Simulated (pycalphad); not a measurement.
All values are pycalphad results on the COST 507 light-alloy database (1999) (1 atm), not direct measurements. No gas phase is included, though pure Mg would boil below 1650 K. The data set is of 1999 and partly superseded. Kinetics are ignored, which matters at the lower temperatures.

### Question
How does the equilibrium phase assembly of Al-12.96Mn-0.23Mg (at.%) change on cooling from 1650 K to 350 K?

### Answer
| T (K) | phases above | phases below |
|---|---|---|
| 1196.4 | LIQUID | AL11MN4 + LIQUID |
| 1191.7 | AL11MN4 + LIQUID | AL4MN + LIQUID |
| 975.9 | AL4MN + LIQUID | AL4MN + AL6MN + LIQUID |
| 970.5 | AL4MN + AL6MN + LIQUID | AL6MN + LIQUID |
| 920.7 | AL6MN + LIQUID | AL6MN + FCC_A1 + LIQUID |
| 896.9 | AL6MN + FCC_A1 + LIQUID | AL6MN + FCC_A1 |
| 468.5 | AL6MN + FCC_A1 | AL12MN + AL6MN + FCC_A1 |
| 440.1 | AL12MN + AL6MN + FCC_A1 | AL12MN + AL6MN + ALMG_BETA |
Changes were sought between steps of 50 K, so a narrower field can be missed.

Database names, with the compositions (at.%) that they take in these runs: AL4MN: Al 80 Mn 20; AL6MN: Al 86 Mn 14; AL12MN: Al 92 Mn 8; ALMG_BETA: Al 61 Mg 39. FCC_A1 is fcc.
